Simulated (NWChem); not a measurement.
Molecule: CH₆FNSi; SMILES CN[SiH2]F

```xyz
10

Si    -0.5057    -0.6630    -0.1545
F      0.7528    -1.6657     0.1217
N     -0.2861     0.9255     0.4326
C      0.5011     1.9646    -0.1905
H     -0.6524    -0.6056    -1.6333
H     -1.6685    -1.2557     0.5572
H     -0.5224     1.1099     1.4016
H     -0.0015     2.9448    -0.1313
H      1.5098     2.0758     0.2478
H      0.6360     1.7384    -1.2597
```
Atoms are numbered in this order, from 1.

All runs: NWChem. Pople sets run with spherical d functions. Geometry: optimised at PBE0/def2-SVP.

For level PBE/6-31G*:

* **highest occupied level (eV)**: -5.64
* **orbital gap (eV)**: 6.31

Problem. How do the values read with level MPW1K/6-31G* instead?

Solution. 
| Quantity | Value |
|---|---|
| highest occupied level (eV) | -8.19 |
| orbital gap (eV) | 10.41 |
